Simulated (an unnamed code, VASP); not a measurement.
# Cross-check of BaSrCeTiO6 between VASP and the unnamed code, part 2 of 2

One calculation is typed for both programs; each brings its own data sets. How far apart do they land? The cell is taken from a series of runs on this material, whose earlier steps may have relaxed, scaled, displaced or heated it; both programs get it as it stands.

VASP 6.6.1 and the unnamed code.

So far: The starting structure; the unnamed code: dielectric response, PBE.

**3. VASP: dielectric response, PBE**

Level of this step: PBE, no spin polarisation; plane waves and PAW (Ba_sv, Sr_sv, Ce, Ti_sv, O) (VASP).

The same cell, functional and mesh now go to VASP, with its own data sets.

Lines of VASP's logs that name or quote its potential files are left out.

File INCAR:

```
SYSTEM = BaSrCeTiO6
PREC = Accurate
ENCUT = 520
EDIFF = 1E-08
NELM = 200
ISMEAR = 0
SIGMA = 0.01
LREAL = .FALSE.
ALGO = Normal
GGA = PE
NBANDS = 50
LASPH = .TRUE.
LORBIT = 11
LWAVE = .FALSE.
LCHARG = .FALSE.
ISIF = 2
LEPSILON = .TRUE.
GGA_COMPAT = .FALSE.
EFERMI = MIDGAP
LMAXMIX = 6
KPAR = 2
```

File POSCAR:

```
BaSrCeTiO6
1.0
    0.0000000000      4.2145591400      4.2145591400
    4.2145591400      0.0000000000      4.2145591400
    4.2145591400      4.2145591400      0.0000000000
Ba Sr Ce Ti O
1 1 1 1 6
Direct
    0.2500000000      0.2500000000      0.2500000000
    0.7500000000      0.7500000000      0.7500000000
    0.0000000000      0.0000000000      0.0000000000
    0.5000000000      0.5000000000      0.5000000000
    0.7355243700      0.2644756300      0.2644756300
    0.2644756300      0.7355243700      0.7355243700
    0.7355243700      0.7355243700      0.2644756300
    0.2644756300      0.2644756300      0.7355243700
    0.2644756300      0.7355243700      0.2644756300
    0.7355243700      0.2644756300      0.7355243700
```

File KPOINTS:

```
Automatic mesh
0
Gamma
4 4 4
0 0 0
```

PAW data sets: Ba_sv, Sr_sv, Ce, Ti_sv and O (PBE family, release 64).

Command:

```
$ mpirun -np 2 vasp_std
```

Numbers of over 12 decimals in the logs are rounded to 6 here.

The program printed:

```text
[banner, memory and clock lines left out]
running    2 mpi-ranks, on    1 nodes
 distrk:  each k-point on    1 cores,    2 groups
 distr:  one band on    1 cores,    1 groups

 POSCAR found type information on POSCAR BaSrCeTiO
 POSCAR found :  5 types and      10 ions
 LDA part: xc-table for (Slater+PW92), standard interpolation
 POSCAR, INCAR and KPOINTS ok, starting setup
 FFT: planning ... GRIDC
 FFT: planning ... GRID_SOFT
 FFT: planning ... GRID
 WAVECAR not read
 entering main loop
       N       E                     dE             d eps       ncg     rms          rms(c)
DAV:   1     0.105320510856E+04    0.10532E+04   -0.37166E+04   800   0.181E+03
DAV:   2     0.131763757034E+03   -0.92144E+03   -0.85722E+03   858   0.493E+02
DAV:   3    -0.770909689308E+02   -0.20885E+03   -0.19470E+03  1194   0.205E+02
DAV:   4    -0.948885081001E+02   -0.17798E+02   -0.17620E+02  1056   0.588E+01
DAV:   5    -0.959764722493E+02   -0.10880E+01   -0.10871E+01  1408   0.136E+01    0.478E+01
DAV:   6    -0.845803076214E+02    0.11396E+02   -0.13780E+02  1200   0.647E+01    0.554E+01
DAV:   7    -0.792222923696E+02    0.53580E+01   -0.16222E+02  1204   0.163E+02    0.199E+01
DAV:   8    -0.840048266968E+02   -0.47825E+01   -0.70520E+01  1128   0.393E+01    0.267E+01
DAV:   9    -0.828262989739E+02    0.11785E+01   -0.65030E+00  1222   0.181E+01    0.118E+01
DAV:  10    -0.802006923204E+02    0.26256E+01   -0.33522E+00  1272   0.115E+01    0.682E+00
DAV:  11    -0.788247857418E+02    0.13759E+01   -0.14646E+00  1160   0.808E+00    0.464E+00
DAV:  12    -0.784915800793E+02    0.33321E+00   -0.47620E-01  1384   0.414E+00    0.349E+00
DAV:  13    -0.781657761358E+02    0.32580E+00   -0.15424E-01  1070   0.415E+00    0.278E+00
DAV:  14    -0.781703613038E+02   -0.45852E-02   -0.61664E-02  1290   0.781E-01    0.243E+00
[...]
DAV:  27    -0.780096096517E+02    0.76216E-05   -0.11384E-05  1030   0.348E-02    0.349E-02
DAV:  28    -0.780096089656E+02    0.68610E-06   -0.24005E-06  1400   0.766E-03    0.255E-02
DAV:  29    -0.780096083242E+02    0.64144E-06   -0.11196E-06  1040   0.838E-03    0.804E-03
DAV:  30    -0.780096077203E+02    0.60392E-06   -0.64629E-07  1222   0.482E-03    0.386E-03
DAV:  31    -0.780096076120E+02    0.10831E-06   -0.10744E-07  1066   0.343E-03    0.204E-03
DAV:  32    -0.780096076588E+02   -0.46855E-07   -0.90699E-08  1054   0.375E-03    0.157E-03
DAV:  33    -0.780096076201E+02    0.38657E-07   -0.42427E-08   870   0.200E-03    0.290E-04
DAV:  34    -0.780096076218E+02   -0.16153E-08   -0.53504E-09   440   0.469E-04
   1 F= -.78009608E+02 E0= -.78009608E+02  d E =0.000000E+00
 Linear response reoptimize wavefunctions to high precision
DAV:   1    -0.780096075853E+02    0.36491E-07   -0.38993E-09   534   0.878E-04
DAV:   2    -0.780096075855E+02   -0.20373E-09   -0.20985E-09   400   0.225E-04
DAV:   3    -0.780096075855E+02   -0.72760E-10   -0.74717E-10   400   0.141E-04
 Linear response G [H, r] |phi>, progress :
  Direction:   1
       N       E                     dE             d eps       ncg     rms
RMM:   1    -0.338491213867E+03   -0.33849E+03   -0.15764E+03  1501   0.465E+02
RMM:   2    -0.289228286922E+03    0.49263E+02   -0.34107E+02  1660   0.723E+01
RMM:   3    -0.297038192481E+03   -0.78099E+01   -0.83815E+01  2048   0.247E+01
RMM:   4    -0.299426055524E+03   -0.23879E+01   -0.16966E+01  2186   0.110E+01
RMM:   5    -0.300171369407E+03   -0.74531E+00   -0.60069E+00  2196   0.633E+00
RMM:   6    -0.300469029046E+03   -0.29766E+00   -0.25612E+00  2216   0.402E+00
RMM:   7    -0.300643516135E+03   -0.17449E+00   -0.15620E+00  2236   0.279E+00
RMM:   8    -0.300736720020E+03   -0.93204E-01   -0.86305E-01  2250   0.200E+00
RMM:   9    -0.300792375162E+03   -0.55655E-01   -0.54447E-01  2251   0.152E+00
RMM:  10    -0.300830449768E+03   -0.38075E-01   -0.32867E-01  2233   0.117E+00
[...]
RMM:  18    -0.213894177663E+01   -0.14023E-04   -0.30425E-04  1839   0.376E-02
RMM:  19    -0.213895114809E+01   -0.93715E-05   -0.26421E-04  1811   0.353E-02
RMM:  20    -0.213896245799E+01   -0.11310E-04   -0.26352E-04  1780   0.326E-02
RMM:  21    -0.213896914939E+01   -0.66914E-05   -0.23413E-04  1748   0.307E-02
RMM:  22    -0.213897345067E+01   -0.43013E-05   -0.23428E-04  1730   0.290E-02
RMM:  23    -0.213897773511E+01   -0.42844E-05   -0.21836E-04  1697   0.278E-02
RMM:  24    -0.213898337117E+01   -0.56361E-05   -0.22712E-04  1672   0.263E-02
RMM:  25    -0.213898801070E+01   -0.46395E-05   -0.21253E-04  1652   0.250E-02
RMM:  26    -0.213899230070E+01   -0.42900E-05   -0.21871E-04  1637   0.239E-02
RMM:  27    -0.213899678942E+01   -0.44887E-05   -0.20121E-04  1608   0.227E-02
RMM:  28    -0.213900322787E+01   -0.64384E-05   -0.21601E-04  1603   0.217E-02
RMM:  29    -0.213901340996E+01   -0.10182E-04   -0.18090E-04  1594   0.200E-02
RMM:  30    -0.213901502754E+01   -0.16176E-05   -0.19532E-04  1582   0.191E-02
RMM:  31    -0.213901608236E+01   -0.10548E-05   -0.19813E-04  1567   0.185E-02
RMM:  32    -0.213902108851E+01   -0.50062E-05   -0.20011E-04  1547   0.173E-02
RMM:  33    -0.213901841555E+01    0.26730E-05   -0.18084E-04  1532   0.169E-02
RMM:  34    -0.213902290467E+01   -0.44891E-05   -0.20954E-04  1514   0.164E-02
RMM:  35    -0.213902035042E+01    0.25542E-05   -0.17946E-04  1487   0.158E-02
[...]
RMM:  22    -0.182946662922E+01   -0.74767E-05   -0.34613E-04  1511   0.294E-02
RMM:  23    -0.182946994118E+01   -0.33120E-05   -0.32393E-04  1462   0.283E-02
RMM:  24    -0.182947489518E+01   -0.49540E-05   -0.34237E-04  1437   0.275E-02
RMM:  25    -0.182947536192E+01   -0.46673E-06   -0.31820E-04  1413   0.264E-02
RMM:  26    -0.182947449466E+01    0.86725E-06   -0.33003E-04  1390   0.257E-02
 change of polarisation eV/A/(eV/A) component  3 :     0.284    -0.284     3.658
 dielectric tensor                  component  3 :     0.343    -0.343     5.421
 Linear response to external field, progress :
  Direction:   1
       N       E                     dE             d eps       ncg     rms          rms(c)
RMM:   1    -0.119466102819E+01   -0.11947E+01   -0.28378E+00  2930   0.201E+01
RMM:   2    -0.169981229036E+01   -0.50515E+00   -0.14404E+00  3299   0.595E+00    0.158E+00
RMM:   3    -0.193405679355E+01   -0.23424E+00   -0.12065E+00  3685   0.280E+00    0.117E+00
RMM:   4    -0.202166292875E+01   -0.87606E-01   -0.24843E-01  3964   0.161E+00    0.425E-01
RMM:   5    -0.205697957596E+01   -0.35317E-01   -0.84864E-02  4612   0.708E-01    0.241E-01
RMM:   6    -0.207537181420E+01   -0.18392E-01   -0.25495E-02  4719   0.433E-01    0.126E-01
RMM:   7    -0.208660821129E+01   -0.11236E-01   -0.12812E-02  4652   0.297E-01    0.873E-02
RMM:   8    -0.209184383377E+01   -0.52356E-02   -0.76534E-03  4704   0.224E-01    0.643E-02
RMM:   9    -0.209342935362E+01   -0.15855E-02   -0.41958E-03  4663   0.180E-01    0.230E-02
RMM:  10    -0.209493370263E+01   -0.15043E-02   -0.29454E-03  4828   0.145E-01    0.161E-02
RMM:  11    -0.209529846848E+01   -0.36477E-03   -0.22362E-03  4866   0.121E-01    0.142E-02
RMM:  12    -0.209562330329E+01   -0.32483E-03   -0.18077E-03  4807   0.104E-01    0.972E-03
RMM:  13    -0.209577524609E+01   -0.15194E-03   -0.15496E-03  4896   0.921E-02    0.116E-02
RMM:  14    -0.209583269685E+01   -0.57451E-04   -0.14265E-03  5005   0.821E-02    0.171E-02
RMM:  15    -0.209551572949E+01    0.31697E-03   -0.12468E-03  4588   0.766E-02    0.319E-02
RMM:  16    -0.209556524171E+01   -0.49512E-04   -0.12067E-03  4823   0.696E-02    0.365E-02
RMM:  17    -0.209559093611E+01   -0.25694E-04   -0.11225E-03  4763   0.653E-02    0.398E-02
RMM:  18    -0.209572757295E+01   -0.13664E-03   -0.11002E-03  4540   0.607E-02    0.391E-02
RMM:  19    -0.209570576286E+01    0.21810E-04   -0.10298E-03  4698   0.575E-02    0.437E-02
 change of polarisation eV/A/(eV/A) component  1 :     3.941     0.347     0.104
 dielectric tensor                  component  1 :     5.763     0.419     0.126
 Linear response to external field, progress :
  Direction:   2
       N       E                     dE             d eps       ncg     rms          rms(c)
RMM:   1    -0.119392724013E+01   -0.11939E+01   -0.28306E+00  2932   0.202E+01
RMM:   2    -0.170006182421E+01   -0.50613E+00   -0.14536E+00  3312   0.597E+00    0.157E+00
RMM:   3    -0.193401342946E+01   -0.23395E+00   -0.12161E+00  3701   0.281E+00    0.117E+00
RMM:   4    -0.202132785958E+01   -0.87314E-01   -0.24732E-01  3973   0.161E+00    0.428E-01
RMM:   5    -0.205689710880E+01   -0.35569E-01   -0.85055E-02  4638   0.712E-01    0.240E-01
RMM:   6    -0.207568340882E+01   -0.18786E-01   -0.25618E-02  4747   0.436E-01    0.115E-01
RMM:   7    -0.208966129370E+01   -0.13978E-01   -0.12614E-02  4658   0.303E-01    0.600E-02
RMM:   8    -0.209137420359E+01   -0.17129E-02   -0.76994E-03  4815   0.227E-01    0.539E-02
RMM:   9    -0.209296140860E+01   -0.15872E-02   -0.42006E-03  4739   0.178E-01    0.369E-02
RMM:  10    -0.209560664341E+01   -0.26452E-02   -0.31729E-03  4602   0.150E-01    0.134E-02
RMM:  11    -0.209442450901E+01    0.11821E-02   -0.20519E-03  4648   0.126E-01    0.264E-02
RMM:  12    -0.209477458222E+01   -0.35007E-03   -0.19138E-03  4892   0.106E-01    0.261E-02
RMM:  13    -0.209439782495E+01    0.37676E-03   -0.14497E-03  4637   0.943E-02    0.548E-02
RMM:  14    -0.209533469377E+01   -0.93687E-03   -0.14540E-03  4504   0.860E-02    0.323E-02
RMM:  15    -0.209550841664E+01   -0.17372E-03   -0.11758E-03  4728   0.771E-02    0.300E-02
RMM:  16    -0.209554701006E+01   -0.38593E-04   -0.11809E-03  4995   0.693E-02    0.348E-02
RMM:  17    -0.209561792660E+01   -0.70917E-04   -0.10356E-03  4791   0.644E-02    0.372E-02
RMM:  18    -0.209572901500E+01   -0.11109E-03   -0.10470E-03  4670   0.597E-02    0.360E-02
RMM:  19    -0.209576748806E+01   -0.38473E-04   -0.91264E-04  4880   0.561E-02    0.375E-02
 change of polarisation eV/A/(eV/A) component  2 :     0.347     3.941     0.020
 dielectric tensor                  component  2 :     0.419     5.763     0.024
 Linear response to external field, progress :
  Direction:   3
       N       E                     dE             d eps       ncg     rms          rms(c)
RMM:   1    -0.119425794347E+01   -0.11943E+01   -0.28338E+00  2928   0.201E+01
RMM:   2    -0.169978647745E+01   -0.50553E+00   -0.14420E+00  3299   0.595E+00    0.158E+00
RMM:   3    -0.193401184587E+01   -0.23423E+00   -0.12060E+00  3695   0.280E+00    0.117E+00
RMM:   4    -0.202162175158E+01   -0.87610E-01   -0.24811E-01  3967   0.161E+00    0.425E-01
RMM:   5    -0.205699332469E+01   -0.35372E-01   -0.85553E-02  4615   0.709E-01    0.240E-01
RMM:   6    -0.207571930966E+01   -0.18726E-01   -0.25518E-02  4721   0.433E-01    0.115E-01
RMM:   7    -0.208937269736E+01   -0.13653E-01   -0.12778E-02  4634   0.300E-01    0.641E-02
RMM:   8    -0.209167633617E+01   -0.23036E-02   -0.77869E-03  4801   0.224E-01    0.640E-02
RMM:   9    -0.209311395020E+01   -0.14376E-02   -0.42178E-03  4604   0.178E-01    0.334E-02
RMM:  10    -0.209612001378E+01   -0.30061E-02   -0.31314E-03  4583   0.149E-01    0.142E-02
RMM:  11    -0.209466977160E+01    0.14502E-02   -0.20618E-03  4575   0.125E-01    0.253E-02
RMM:  12    -0.209488060070E+01   -0.21083E-03   -0.18815E-03  4925   0.104E-01    0.305E-02
RMM:  13    -0.209472729176E+01    0.15331E-03   -0.15035E-03  4724   0.924E-02    0.486E-02
RMM:  14    -0.209510163299E+01   -0.37434E-03   -0.14354E-03  4569   0.824E-02    0.445E-02
RMM:  15    -0.209528683418E+01   -0.18520E-03   -0.11802E-03  4691   0.749E-02    0.424E-02
RMM:  16    -0.209531335427E+01   -0.26520E-04   -0.11447E-03  4941   0.686E-02    0.456E-02
 change of polarisation eV/A/(eV/A) component  3 :     0.218     0.233     3.940
 dielectric tensor                  component  3 :     0.263     0.282     5.762
 Born effective charges drift removed
```

OUTCAR, selected parts (step 3):

```text
ion  position               nearest neighbor table
   1  0.250  0.250  0.250-   5 2.98   8 2.98   9 2.98   6 2.98   8 2.98  10 2.98   6 2.98   7 2.98
                             9 2.98   5 2.98   7 2.98  10 2.98   4 3.65   3 3.65   3 3.65   4 3.65
   2  0.750  0.750  0.750-   6 2.98   8 2.98   9 2.98   5 2.98   8 2.98  10 2.98   5 2.98   7 2.98
                             9 2.98   6 2.98   7 2.98  10 2.98   3 3.65   4 3.65   4 3.65   4 3.65
   3  0.000  0.000  0.000-   5 2.23   6 2.23   7 2.23   8 2.23   9 2.23  10 2.23   2 3.65   2 3.65
                             1 3.65   2 3.65   2 3.65   1 3.65   1 3.65   1 3.65
   4  0.500  0.500  0.500-   5 1.99   6 1.99   7 1.99   8 1.99   9 1.99  10 1.99   1 3.65   1 3.65
                             1 3.65   2 3.65   1 3.65   2 3.65   2 3.65   2 3.65
   5  0.736  0.264  0.264-   4 1.99   3 2.23   1 2.98   1 2.98   2 2.98   2 2.98
   6  0.264  0.736  0.736-   4 1.99   3 2.23   2 2.98   1 2.98   1 2.98   2 2.98
   7  0.736  0.736  0.264-   4 1.99   3 2.23   2 2.98   1 2.98   1 2.98   2 2.98
   8  0.264  0.264  0.736-   4 1.99   3 2.23   1 2.98   1 2.98   2 2.98   2 2.98
   9  0.264  0.736  0.264-   4 1.99   3 2.23   1 2.98   1 2.98   2 2.98   2 2.98
  10  0.736  0.264  0.736-   4 1.99   3 2.23   2 2.98   1 2.98   1 2.98   2 2.98

  LATTYP: Found a face centered cubic cell.
 ALAT       =     8.4291182800

 Subroutine GETGRP returns: Found 24 space group operations
 (whereof 24 operations were pure point group operations)

The static configuration has the point symmetry T_d .

 Found      8 irreducible k-points:

   k-points           NKPTS =      8   k-points in BZ     NKDIM =      8   number of bands    NBANDS=     50

   dimension x,y,z NGX =    48 NGY =   48 NGZ =   48
   dimension x,y,z NGXF=    96 NGYF=   96 NGZF=   96

   ENCUT  =  520.0 eV  38.22 Ry    6.18 a.u.  11.08 11.08 11.08*2*pi/ulx,y,z

   NELECT =      80.0000    total number of electrons

 k-points in reciprocal lattice and weights: Automatic mesh
   0.00000000  0.00000000  0.00000000       0.016
   0.25000000  0.00000000  0.00000000       0.125
   0.50000000  0.00000000  0.00000000       0.062
   0.25000000  0.25000000  0.00000000       0.094
   0.50000000  0.25000000  0.00000000       0.375
  -0.25000000  0.25000000  0.00000000       0.188
   0.50000000  0.50000000  0.00000000       0.047
  -0.25000000  0.50000000  0.25000000       0.094

 average (electrostatic) potential at core
       1 -34.2513       2 -36.5403       3 -79.0356       4 -77.1524       5 -70.0080
       6 -70.0080       7 -70.0080       8 -70.0080       9 -70.0080      10 -70.0080

  Total       -0.1886583     -0.1886583     -0.1886583     -0.0000000     -0.0000000      0.0000000
  in kB       -2.0188313     -2.0188313     -2.0188313     -0.0000000     -0.0000000      0.0000000
  external PRESSURE =      -2.0188313 kB  Pullay stress =       0.0000000 kB

  energy-cutoff  :      520.00
  volume of cell :      149.72
      direct lattice vectors                 reciprocal lattice vectors
     0.000000000  4.214559140  4.214559140    -0.118636371  0.118636371  0.118636371
     4.214559140  0.000000000  4.214559140     0.118636371 -0.118636371  0.118636371
     4.214559140  4.214559140  0.000000000     0.118636371  0.118636371 -0.118636371

 POSITION                                       TOTAL-FORCE (eV/Angst)
 -----------------------------------------------------------------------------------
      2.10728      2.10728      2.10728        -0.000000     -0.000000      0.000000
      6.32184      6.32184      6.32184         0.000000     -0.000000      0.000000
      0.00000      0.00000      0.00000        -0.000000     -0.000000      0.000000
      4.21456      4.21456      4.21456         0.000000     -0.000000      0.000000
      2.22930      4.21456      4.21456         0.034309     -0.000000      0.000000
      6.19982      4.21456      4.21456        -0.034309     -0.000000      0.000000
      4.21456      4.21456      6.19982         0.000000     -0.000000     -0.034309
      4.21456      4.21456      2.22930         0.000000     -0.000000      0.034309
      4.21456      2.22930      4.21456         0.000000      0.034309      0.000000
      4.21456      6.19982      4.21456         0.000000     -0.034309      0.000000
 -----------------------------------------------------------------------------------
    total drift:                               -0.000000     -0.000000     -0.000000

 MACROSCOPIC STATIC DIELECTRIC TENSOR (including local field effects in DFT)
 ------------------------------------------------------
           5.762882    -0.000000    -0.000000
          -0.000000     5.762882    -0.000000
           0.000000     0.000000     5.762882
 ------------------------------------------------------

 PIEZOELECTRIC TENSOR (including local field effects)  for field in x, y, z        (C/m^2)
          XX          YY          ZZ          XY          YZ          ZX
  --------------------------------------------------------------------------------
  x     0.00000     0.00000    -0.00000     0.00000    -0.01853    -0.00000
  y    -0.00000     0.00000    -0.00000     0.00000     0.00000    -0.01853
  z    -0.00000     0.00000     0.00000    -0.01853     0.00000     0.00000

 BORN EFFECTIVE CHARGES (including local field effects) (in |e|, cummulative output)
 ---------------------------------------------------------------------------------
 ion    1
    1     2.68993     0.00000    -0.00000
    2    -0.00000     2.68993    -0.00000
    3    -0.00000     0.00000     2.68993
 ion    2
    1     2.75570    -0.00000    -0.00000
    2    -0.00000     2.75570     0.00000
    3     0.00000    -0.00000     2.75570
 ion    3
    1     5.97621    -0.00000     0.00000
    2    -0.00000     5.97621     0.00000
    3    -0.00000     0.00000     5.97621
 ion    4
    1     7.02728     0.00000     0.00000
    2    -0.00000     7.02728     0.00000
    3     0.00000     0.00000     7.02728
 ion    5
    1    -5.52089     0.00000    -0.00000
    2    -0.00000    -1.85183    -0.08909
    3     0.00000    -0.08909    -1.85183
 ion    6
    1    -5.52089    -0.00000     0.00000
    2     0.00000    -1.85183     0.08909
    3    -0.00000     0.08909    -1.85183
 ion    7
    1    -1.85183     0.08909     0.00000
    2     0.08909    -1.85183    -0.00000
    3    -0.00000     0.00000    -5.52089
 ion    8
    1    -1.85183    -0.08909     0.00000
    2    -0.08909    -1.85183    -0.00000
    3     0.00000    -0.00000    -5.52089
 ion    9
    1    -1.85183     0.00000    -0.08909
    2     0.00000    -5.52089     0.00000
    3    -0.08909     0.00000    -1.85183
 ion   10
    1    -1.85183     0.00000     0.08909
    2     0.00000    -5.52089     0.00000
    3     0.08909     0.00000    -1.85183
```

This run has no spin polarisation, so a moment on Ce and Ti, if there is one, isn't seen. Without U or exact exchange, f electrons of an open shell come out too delocalised. Harder data sets than Ba_sv exist (the GW ones), and pressures, volumes and forces can shift noticeably with them.

**4. Comparison**

Known differences besides the potentials themselves: fixed occupations in the unnamed code, narrow Gaussian smearing in VASP; VASP's response is taken on the typed mesh, the unnamed code refines its own for the field response alone; the cutoff is 420 eV in the unnamed code and 520 eV in VASP. Total energies have different zeros and are not compared.

Compared:

```csv
quantity,unnamed code,VASP,difference
ε∞ xx,5.74,5.76,-0.35 %
ε∞ yy,5.74,5.76,-0.35 %
ε∞ zz,5.74,5.76,-0.35 %
Born charge of Ba1 (mean of the diagonal) (e),2.72,2.69,+0.03
Born charge of Sr2 (mean of the diagonal) (e),2.60,2.76,-0.15
Born charge of Ce3 (mean of the diagonal) (e),5.92,5.98,-0.05
Born charge of Ti4 (mean of the diagonal) (e),7.03,7.03,0.00
Born charge of O5 (mean of the diagonal) (e),-3.05,-3.07,+0.03
```

**5. What came out**

- difference in ε∞ xx (dielectric response, PBE): -0.35 %

In words: The difference in ε∞ xx is -0.35 % (dielectric response, PBE), within the 5 % picked in this series as the mark of a large difference. Such differences can come from data sets, numerical settings and the points named under the comparisons, not from the functional's error against experiment.

[Lines on the potential files, build, host, timing and source positions are cut from VASP's logs without a mark.]

[Logs are printed without paths, hosts, clocks, repeated set-up lines and the standing remarks that a program may print on its own settings, such as how far it seeks lower states.]

[Hosts, paths, dates, database ids (printed as entryN), source tags and the programs' standing remarks are cut or masked in the printed files.]

[VASP runs that did not converge can be left out without a line of their own.]
